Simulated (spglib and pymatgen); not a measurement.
# Pr₂Co₁₂P₇ structure problem

```yaml
crystal:
  lattice:
    - [8.99795, 0.00000, 0.00000]
    - [-4.49897, 7.79245, 0.00000]
    - [0.00000, 0.00000, 3.69831]
  atoms:
    - { symbol: Pr, position: [0.66667, 0.33333, 0.50000] }
    - { symbol: Pr, position: [0.00000, 0.00000, 0.00000] }
    - { symbol: Co, position: [0.75777, 0.72493, 0.50000] }
    - { symbol: Co, position: [0.96717, 0.24223, 0.50000] }
    - { symbol: Co, position: [0.27507, 0.03283, 0.50000] }
    - { symbol: Co, position: [0.71457, 0.09483, 0.00000] }
    - { symbol: Co, position: [0.38027, 0.28543, 0.00000] }
    - { symbol: Co, position: [0.90517, 0.61973, 0.00000] }
    - { symbol: Co, position: [0.48437, 0.93753, 0.50000] }
    - { symbol: Co, position: [0.45317, 0.51563, 0.50000] }
    - { symbol: Co, position: [0.06247, 0.54683, 0.50000] }
    - { symbol: Co, position: [0.54027, 0.75873, 0.00000] }
    - { symbol: Co, position: [0.21847, 0.45973, 0.00000] }
    - { symbol: Co, position: [0.24127, 0.78153, 0.00000] }
    - { symbol: P, position: [0.43857, 0.06353, 0.00000] }
    - { symbol: P, position: [0.62497, 0.56143, 0.00000] }
    - { symbol: P, position: [0.93647, 0.37503, 0.00000] }
    - { symbol: P, position: [0.33333, 0.66667, 0.50000] }
    - { symbol: P, position: [0.73997, 0.97043, 0.50000] }
    - { symbol: P, position: [0.23047, 0.26003, 0.50000] }
    - { symbol: P, position: [0.02957, 0.76953, 0.50000] }
```

Question: Convert this structure to an XYZ file.

Answer: 
```xyz
21
Lattice="8.9979 0.0000 0.0000 -4.4990 7.7925 0.0000 0.0000 0.0000 3.6983" Properties=species:S:1:pos:R:3 pbc="T T T"
Pr     4.4990     2.5975     1.8492
Pr     0.0000     0.0000     0.0000
Co     3.5569     5.6490     1.8492
Co     7.6127     1.8876     1.8492
Co     2.3273     0.2559     1.8492
Co     6.0030     0.7390     0.0000
Co     2.1375     2.2242     0.0000
Co     5.3565     4.8292     0.0000
Co     0.1404     7.3057     1.8492
Co     1.7577     4.0180     1.8492
Co    -1.8981     4.2612     1.8492
Co     1.4478     5.9124     0.0000
Co    -0.1026     3.5825     0.0000
Co    -1.3452     6.0901     0.0000
P      3.6604     0.4951     0.0000
P      3.0975     4.3749     0.0000
P      6.7390     2.9224     0.0000
P      0.0000     5.1950     1.8492
P      2.2922     7.5621     1.8492
P      0.9038     2.0263     1.8492
P     -3.1961     5.9966     1.8492
```

Coordinates from mp-978102 of the Materials Project (computed, not measured). Worked out with spglib and pymatgen to 0.01 Å.
